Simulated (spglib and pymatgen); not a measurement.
An unreduced description of a crystal follows.

```cif
data_F12Na4Nb2
_chemical_formula_sum 'F12 Na4 Nb2'
_space_group_name_H-M_alt 'P 1'
_space_group_IT_number 1
_cell_length_a 11.40805
_cell_length_b 11.40805
_cell_length_c 10.25946
_cell_angle_alpha 154.069
_cell_angle_beta 154.069
_cell_angle_gamma 36.024
loop_
_space_group_symop_operation_xyz
  'x, y, z'
loop_
_atom_site_label
_atom_site_type_symbol
_atom_site_fract_x
_atom_site_fract_y
_atom_site_fract_z
_atom_site_occupancy
F1 F 0.48389 0.61433 0.05757 1
F2 F 0.51759 0.64803 0.47480 1
F3 F 0.98389 0.55685 0.00009 1
F4 F 0.01759 0.52315 0.65026 1
F5 F 0.39271 0.14803 0.34992 1
F6 F 0.89271 0.02315 0.52538 1
F7 F 0.01759 0.52315 0.34992 1
F8 F 0.51759 0.64803 0.77514 1
F9 F 0.89271 0.02315 0.22504 1
F10 F 0.39271 0.14803 0.65026 1
F11 F 0.92641 0.05685 0.94261 1
F12 F 0.42641 0.11433 0.00009 1
Na1 Na 0.20515 0.33559 0.83259 1
Na2 Na 0.70515 0.83559 0.33259 1
Na3 Na 0.20515 0.33559 0.16759 1
Na4 Na 0.70515 0.83559 0.66759 1
Nb1 Nb 0.70515 0.83559 0.00009 1
Nb2 Nb 0.20515 0.33559 0.50009 1
```

### Question
Determine the space group and list the independent atoms.

### Answer
Tetragonal, point group 4/mmm, Pearson symbol tP18; the primitive cell holds 18 atoms. Sites, in one of the equivalent choices of origin:

Space group P4₂/mnm (No. 136); a = b = 4.989 Å, c = 10.259 Å, α = β = γ = 90.00°

```
atom  site  symmetry       x       y       z
----  ----  --------  ------  ------  ------
Na      4e      2.mm  0.0000  0.0000  0.3325
Nb      2a      m.mm  0.0000  0.0000  0.0000
F       8j       ..m  0.3124  0.3124  0.3498
F       4f      m.2m  0.2787  0.2787  0.0000
```

The structure is the DFT-relaxed one (GGA, GGA+U or r2SCAN) of Materials Project entry mp-9753. By spglib and pymatgen, symprec 0.01 Å.
